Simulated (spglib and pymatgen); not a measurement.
## Cs₂LiMoF₆ in Fm-3m

Space group Fm-3m (No. 225); a = b = c = 8.7980 Å, α = β = γ = 90.00°

| atom | site | symmetry | x | y | z |
|---|---|---|---|---|---|
| Cs | 8c | -43m | 0.2500 | 0.2500 | 0.2500 |
| Li | 4b | m-3m | 0.5000 | 0.5000 | 0.5000 |
| Mo | 4a | m-3m | 0.0000 | 0.0000 | 0.0000 |
| F | 24e | 4m.m | 0.0000 | 0.0000 | 0.2389 |

Task: How many optical modes are there at Γ, of which symmetry, and which show in IR and Raman spectra?

Result: Point group m-3m, 10 atoms in the primitive cell, 30 modes. Γ = A1g + Eg + T1g + 2T2g + 5T1u + T2u. Acoustic: T1u. IR active: 4T1u. Raman active: A1g + Eg + 2T2g. Silent: T1g + T2u. (Labels as in phonopy's character tables, standard setting.)

The structure is the DFT-relaxed one (GGA, GGA+U or r2SCAN) of Materials Project entry mp-1110974. (spglib and pymatgen; tolerance 0.01 Å.)
